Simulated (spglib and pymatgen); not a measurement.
Space group Pnma (No. 62); a = 11.558 Å, b = 7.708 Å, c = 7.237 Å, α = β = γ = 90.00°

| atom | site | symmetry | x | y | z |
|---|---|---|---|---|---|
| Ho | 8d | 1 | 0.1794 | 0.0029 | 0.9804 |
| Zr | 4c | .m. | 0.0058 | 0.7500 | 0.4223 |
| S | 8d | 1 | 0.0958 | 0.0368 | 0.3396 |
| S | 4c | .m. | 0.3181 | 0.2500 | 0.1698 |
| S | 4c | .m. | 0.0025 | 0.7500 | 0.0501 |
| S | 4c | .m. | 0.2086 | 0.2500 | 0.6921 |

Task: Generate every atomic position in the conventional cell.

Result: 32 atoms, in fractional coordinates:

```json
[
 {"atom": "Ho", "x": "0.1794", "y": "0.0029", "z": "0.9804"},
 {"atom": "Ho", "x": "0.1794", "y": "0.4971", "z": "0.9804"},
 {"atom": "Ho", "x": "0.3206", "y": "0.5029", "z": "0.4804"},
 {"atom": "Ho", "x": "0.3206", "y": "0.9971", "z": "0.4804"},
 {"atom": "Ho", "x": "0.6794", "y": "0.0029", "z": "0.5196"},
 {"atom": "Ho", "x": "0.6794", "y": "0.4971", "z": "0.5196"},
 {"atom": "Ho", "x": "0.8206", "y": "0.5029", "z": "0.0196"},
 {"atom": "Ho", "x": "0.8206", "y": "0.9971", "z": "0.0196"},
 {"atom": "Zr", "x": "0.0058", "y": "0.7500", "z": "0.4223"},
 {"atom": "Zr", "x": "0.4942", "y": "0.2500", "z": "0.9223"},
 {"atom": "Zr", "x": "0.5058", "y": "0.7500", "z": "0.0777"},
 {"atom": "Zr", "x": "0.9942", "y": "0.2500", "z": "0.5777"},
 {"atom": "S", "x": "0.0958", "y": "0.0368", "z": "0.3396"},
 {"atom": "S", "x": "0.0958", "y": "0.4632", "z": "0.3396"},
 {"atom": "S", "x": "0.4042", "y": "0.5368", "z": "0.8396"},
 {"atom": "S", "x": "0.4042", "y": "0.9632", "z": "0.8396"},
 {"atom": "S", "x": "0.5958", "y": "0.0368", "z": "0.1604"},
 {"atom": "S", "x": "0.5958", "y": "0.4632", "z": "0.1604"},
 {"atom": "S", "x": "0.9042", "y": "0.5368", "z": "0.6604"},
 {"atom": "S", "x": "0.9042", "y": "0.9632", "z": "0.6604"},
 {"atom": "S", "x": "0.1819", "y": "0.7500", "z": "0.6698"},
 {"atom": "S", "x": "0.3181", "y": "0.2500", "z": "0.1698"},
 {"atom": "S", "x": "0.6819", "y": "0.7500", "z": "0.8302"},
 {"atom": "S", "x": "0.8181", "y": "0.2500", "z": "0.3302"},
 {"atom": "S", "x": "0.0025", "y": "0.7500", "z": "0.0501"},
 {"atom": "S", "x": "0.4975", "y": "0.2500", "z": "0.5501"},
 {"atom": "S", "x": "0.5025", "y": "0.7500", "z": "0.4499"},
 {"atom": "S", "x": "0.9975", "y": "0.2500", "z": "0.9499"},
 {"atom": "S", "x": "0.2086", "y": "0.2500", "z": "0.6921"},
 {"atom": "S", "x": "0.2914", "y": "0.7500", "z": "0.1921"},
 {"atom": "S", "x": "0.7086", "y": "0.2500", "z": "0.8079"},
 {"atom": "S", "x": "0.7914", "y": "0.7500", "z": "0.3079"}
]
```

Structure: Materials Project mp-1199431, relaxed with DFT. By spglib and pymatgen, symprec 0.01 Å.
